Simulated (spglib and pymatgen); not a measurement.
**RbPH$_{2}$O$_{2}$: a form to analyse**

Here is the system:

```
RbPH2O2
1.0
    8.27422     0.00000     0.00000
    0.00000     6.45225     0.00000
    0.00000     0.00000     7.72029
Rb H P O
4 8 4 8
Cartesian
  1.08789   1.61306   2.78803
  7.18633   4.83919   4.93226
  3.04922   4.83919   6.64817
  5.22500   1.61306   1.07212
  6.14808   4.83919   0.45619
  2.12614   1.61306   7.26410
  6.26325   1.61306   4.31634
  2.01097   4.83919   3.40395
  0.08522   4.83919   0.42006
  8.18900   1.61306   7.30023
  4.05189   1.61306   4.28021
  4.22233   4.83919   3.44008
  7.26932   4.83919   1.34711
  1.00490   1.61306   6.37318
  5.14201   1.61306   5.20726
  3.13221   4.83919   2.51303
  3.13783   3.52945   1.74293
  5.13639   2.92280   5.97736
  0.99928   2.92280   5.60308
  7.27494   3.52945   2.11721
  7.27494   6.14893   2.11721
  0.99928   0.30332   5.60308
  5.13639   0.30332   5.97736
  3.13783   6.14893   1.74293
```

Problem. What is the symmetry of this crystal? Give space group, standard cell and sites.

Solution. Orthorhombic, point group mmm, Pearson symbol oP24; the primitive cell holds 24 atoms. Sites, in one of the equivalent choices of origin:

Space group Pnma (No. 62); a = 8.2742 Å, b = 6.4522 Å, c = 7.7203 Å, α = β = γ = 90.00°

| atom | site | symmetry | x | y | z |
|---|---|---|---|---|---|
| Rb | 4c | .m. | 0.1315 | 0.2500 | 0.3611 |
| H | 4c | .m. | 0.2430 | 0.7500 | 0.4409 |
| H | 4c | .m. | 0.0103 | 0.7500 | 0.0544 |
| P | 4c | .m. | 0.1214 | 0.2500 | 0.8255 |
| O | 8d | 1 | 0.1208 | 0.0470 | 0.7258 |

Coordinates from mp-24212 of the Materials Project (computed, not measured). By spglib and pymatgen, symprec 0.01 Å.
